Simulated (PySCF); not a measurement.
Gas-phase reaction: 2 AlF3.NH3 = 2 AlH3 + 3 F2 + N2

Computed with PySCF and rigid-rotor harmonic-oscillator thermochemistry at 1 bar. † marks an energy on the PBE0/def2-TZVP geometry and frequencies; other levels use their own. MP2 and CCSD(T) freeze the core. 6-31G* has spherical d functions here. All species are closed-shell singlets. B3LYP is the form with VWN-RPA correlation. Adducts (AlF3.NH3) have no counterpoise correction, and HF, PBE, BLYP, B3LYP and PBE0 lack dispersion. AlF3.NH3, AlH3: computed as isolated molecules; such fragments, hydroxides, amides, oligomers or adducts are transient or little studied in the gas. MP2 isn't extrapolated to the basis-set limit; its ΔH°(298 K) is 3091.0 kJ in def2-SVP and 3176.9 kJ in def2-TZVPP. CCSD(T) isn't extrapolated to the basis-set limit; its ΔH°(298 K) is 2958.8 kJ in def2-SVP and 3043.6 kJ in def2-TZVPP. The harmonic model lacks anharmonicity and excited electronic states, which grow with temperature; levels with a mode under 35 cm⁻¹ are left out. Soft modes under 120 cm⁻¹ make the harmonic entropy rough for AlF3.NH3.

ΔH° and ΔS° at 298 K: B3LYP/6-31G* 2905 kJ, 521 J/K; CCSD(T)/def2-SVP† 2959 kJ, 510 J/K; HF/def2-TZVP† 3112 kJ, 510 J/K; M06-2X/def2-TZVP† 3156 kJ, 510 J/K; MP2/def2-SVP† 3091 kJ, 510 J/K.

Task: With the heat capacities included, give log10 K (1 bar) at 800, 1000, 1400, 1600, 1800 K from B3LYP/6-31G*, CCSD(T)/def2-SVP†, HF/def2-TZVP†, M06-2X/def2-TZVP†, MP2/def2-SVP†.

Result: 
| T (K) | B3LYP/6-31G* | CCSD(T)/def2-SVP† | HF/def2-TZVP† | M06-2X/def2-TZVP† | MP2/def2-SVP† |
|---|---|---|---|---|---|
| 800 | -162.6 | -166.7 | -176.7 | -179.6 | -175.3 |
| 1000 | -124.7 | -128.1 | -136.1 | -138.4 | -135.0 |
| 1400 | -81.6 | -84.2 | -89.9 | -91.5 | -89.1 |
| 1600 | -68.1 | -70.5 | -75.5 | -76.9 | -74.8 |
| 1800 | -57.7 | -59.8 | -64.3 | -65.6 | -63.7 |
